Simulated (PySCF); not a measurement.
Gas-phase reaction: AlF3.NH3 + 2 Al = 2 AlH + AlF3 + NH

Computed with PySCF and rigid-rotor harmonic-oscillator thermochemistry at 1 bar. † marks an energy on the PBE0/def2-TZVP geometry and frequencies. MP2 and CCSD(T) freeze the core. Open shells (unrestricted): Al (multiplicity 2, electronic degeneracy 6), NH (multiplicity 3); the rest are closed-shell singlets. Spin-orbit splitting is ignored; it lowers the true energy and changes the entropy of Al. Adducts (AlF3.NH3) have no counterpoise correction, and HF, PBE, BLYP, B3LYP and PBE0 lack dispersion. AlF3.NH3: computed as isolated molecules; such fragments, hydroxides, amides, oligomers or adducts are transient or little studied in the gas. MP2 isn't extrapolated to the basis-set limit; its ΔH°(298 K) is 423.4 kJ in def2-SVP and 421.3 kJ in def2-TZVPP. CCSD(T) isn't extrapolated to the basis-set limit; its ΔH°(298 K) is 388.3 kJ in def2-SVP and 386.9 kJ in def2-TZVPP. The harmonic model lacks anharmonicity and excited electronic states, which grow with temperature; levels with a mode under 35 cm⁻¹ are left out. Soft modes under 120 cm⁻¹ make the harmonic entropy rough for AlF3.NH3.

ΔH° and ΔS° at 298 K: CCSD(T)/def2-SVP† 388 kJ, 154 J/K; CCSD(T)/def2-TZVPP† 387 kJ, 154 J/K; MP2/def2-TZVPP† 421 kJ, 154 J/K; PBE/def2-TZVP† 415 kJ, 154 J/K; PBE0/def2-SVP† 432 kJ, 154 J/K; r2SCAN/def2-TZVP† 413 kJ, 154 J/K.

**Question.** With the heat capacities included, give log10 K (1 bar) at 800, 1200, 1600, 1800, 2000 K from CCSD(T)/def2-SVP†, CCSD(T)/def2-TZVPP†, MP2/def2-TZVPP†, PBE/def2-TZVP†, PBE0/def2-SVP†, r2SCAN/def2-TZVP†.

**Answer.** 
| T (K) | CCSD(T)/def2-SVP† | CCSD(T)/def2-TZVPP† | MP2/def2-TZVPP† | PBE/def2-TZVP† | PBE0/def2-SVP† | r2SCAN/def2-TZVP† |
|---|---|---|---|---|---|---|
| 800 | -17.3 | -17.2 | -19.5 | -19.1 | -20.1 | -18.9 |
| 1200 | -8.9 | -8.9 | -10.4 | -10.1 | -10.8 | -10.0 |
| 1600 | -4.8 | -4.8 | -5.9 | -5.7 | -6.2 | -5.6 |
| 1800 | -3.4 | -3.4 | -4.4 | -4.2 | -4.7 | -4.2 |
| 2000 | -2.4 | -2.3 | -3.2 | -3.1 | -3.5 | -3.0 |
